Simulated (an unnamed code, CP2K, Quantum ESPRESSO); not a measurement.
# LaP2Ru2 (P1, 5 atoms in the cell) computed with different codes at matched settings

Self-consistent single point.

```
CELL_PARAMETERS angstrom
     -2.01272     2.01272     5.47562
      2.01272    -2.01272     5.47562
      2.01272     2.01272    -5.47562
ATOMIC_POSITIONS crystal
  La 0.99321 0.00445 0.01800
  P  0.64840 0.64860 0.99194
  P  0.35913 0.35670 0.00178
  Ru 0.74531 0.24345 0.49516
  Ru 0.25395 0.74680 0.49312
```

Shared settings, as the unnamed code writes them: kpoints.mp_grid.grid = 4 4 6; scf.occupations.method = fermi_dirac; scf.occupations.width = 0.05 eV. Potentials and cutoffs stand in the table.

```
code                                                                                             model  pressure (GPa)  largest force (eV/Å)       cutoff
----------------  ------------------------------------------------------------------------------------  --------------  --------------------  -----------
Quantum ESPRESSO                                   LDA (PZ), GBRV 1.5 ultrasoft (LDA) pseudopotentials           -4.24                 0.971        40 Ry
unnamed                                                            LDA (PW92), PAW files made with PBE           -4.40                 0.953      default
CP2K              LDA (Pade form), GPW, DZVP-MOLOPT-SR-GTH basis, GTH-PADE potentials (GTH_POTENTIALS)           -6.93                 0.843  grid 500 Ry
```

Size of the force on each atom (eV/Å): Sizes of forces hide their directions.

```csv
code,La1,P2,P3,Ru4,Ru5
Quantum ESPRESSO,0.648,0.971,0.248,0.641,0.529
unnamed code,0.642,0.953,0.274,0.643,0.545
CP2K,0.673,0.843,0.301,0.618,0.543
```

On the unnamed code's run: spin polarisation is off; with an odd number of electrons in the cell that forces a metal, and a magnetic state may lie lower.

The spread over the programs that give each value: pressure within 2.69 GPa; largest force within 0.128 eV/Å.

CP2K uses small atom-centred bases, whose incompleteness enters pressures, forces and empty levels differently from a plane-wave cutoff. The unnamed code's pressure is given at a fixed set of plane waves, as the other plane-wave codes print theirs; with its correction for the finite basis it is -4.29 GPa. The same LDA comes in different parametrisations, which differ slightly. In the pressure, CP2K (by 2.61) lies more than 1 GPa from the median of the plane-wave programs. In the force vectors, CP2K (by 0.129) lies more than 0.08 eV/Å from the median of the plane-wave programs.

The starting cell comes from a database of computed structures (which also holds hypothetical and non-ambient phases and stackings), without a prior relaxation at this level. Its atoms were displaced at random from the sites of space group no. 139.

Left out of this page: Elk (not drawn, or without a comparable value).

Keys are those of the unnamed code.
